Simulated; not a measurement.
System: C4H6, net charge 0, singlet state. 
Coordinates optimised at B3LYP-D3(BJ)/def2-TZVP:
```xyz
10

C      1.6187     0.0115    -0.0579
C      0.1521     0.0824     0.0417
C     -0.9339     0.6623     0.4214
C     -1.1205    -0.6336    -0.3228
H      1.9890    -0.9037     0.4120
H      1.9284    -0.0233    -1.1059
H      2.0955     0.8683     0.4200
H     -1.4320     1.4777     0.9142
H     -1.4080    -1.5341     0.2209
H     -1.4709    -0.6200    -1.3553
```
Charge 0, spin multiplicity 1.

Quantity: atomisation energy (electronic, to ground-state atoms), in kcal/mol. Correlated levels leave the core frozen unless marked. Open shells are spin-unrestricted. Spin-orbit coupling is left out. No relativistic terms. The coupled-cluster limit lacks core correlation, which all-electron functionals hold. Basis-set limits of correlation are two-point, X^-3; Hartree-Fock from the larger set.

```
level                           program  atomisation energy (kcal/mol)
-----------------------  --------------  -----------------------------
HF/STO-3G                       unnamed                          877.6
HF/aug-cc-pVDZ                  unnamed                          713.9
r2SCAN-D4/def2-TZVPD    unnamed + dftd4                          984.6
B3LYP-D3(BJ)/def2-TZVPD  unnamed + dftd3                          982.5
```

**Question.** What does CCSD(T)/CBS(cc-pVTZ,cc-pVQZ) give?

**Answer.** 978.3 kcal/mol
